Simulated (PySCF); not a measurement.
Gas-phase reaction: 4 InF + C2H6 + 3 C4H10 (n-butane) ⇌ 4 In(CH3)3 + 2 CF2

Method: PySCF energies plus ideal-gas RRHO corrections (1 bar). S°(298 K) at PBE0/def2-TZVP differs from the NASA 1993 table for C4H10 (n-butane) (-9 J/mol/K); whether the harmonic model or the table's entry is off was not settled. † marks an energy on the PBE0/def2-TZVP geometry and frequencies; other levels use their own. MP2 freezes the core. All species are closed-shell singlets. B3LYP is the form with VWN-RPA correlation. In: scalar-relativistic def2 core potential, no spin-orbit coupling. Methyl groups turn as free rotors in In(CH3)3. MP2 isn't extrapolated to the basis-set limit; its ΔH°(298 K) is 1290.3 kJ in def2-SVP and 1215.3 kJ in def2-TZVPP. The harmonic model lacks anharmonicity and excited electronic states, which grow with temperature; levels with a mode under 35 cm⁻¹ are left out. Internal rotation in C2H6, C4H10 (n-butane) is treated as a harmonic vibration of one conformer, which makes the entropy rough. Soft modes under 120 cm⁻¹ make the harmonic entropy rough for In(CH3)3.

ΔH° and ΔS° at 298 K: B3LYP/def2-TZVP† 1326 kJ, -109 J/K; BLYP/def2-TZVP† 1329 kJ, -109 J/K; MP2/def2-TZVPP† 1215 kJ, -109 J/K; PBE/def2-SVP 1293 kJ, -98 J/K; r2SCAN/def2-TZVP† 1230 kJ, -109 J/K.

Question: With the heat capacities included, give log10 K (1 bar) at 500, 800, 1000, 2000, 2500 K from B3LYP/def2-TZVP†, BLYP/def2-TZVP†, MP2/def2-TZVPP†, PBE/def2-SVP, r2SCAN/def2-TZVP†.

Answer: 
| T (K) | B3LYP/def2-TZVP† | BLYP/def2-TZVP† | MP2/def2-TZVPP† | PBE/def2-SVP | r2SCAN/def2-TZVP† |
|---|---|---|---|---|---|
| 500 | -143.9 | -144.2 | -132.2 | -139.7 | -133.8 |
| 800 | -91.2 | -91.3 | -83.9 | -88.3 | -84.9 |
| 1000 | -73.5 | -73.7 | -67.7 | -71.1 | -68.5 |
| 2000 | -38.3 | -38.4 | -35.4 | -36.8 | -35.8 |
| 2500 | -31.3 | -31.4 | -29.0 | -30.0 | -29.3 |
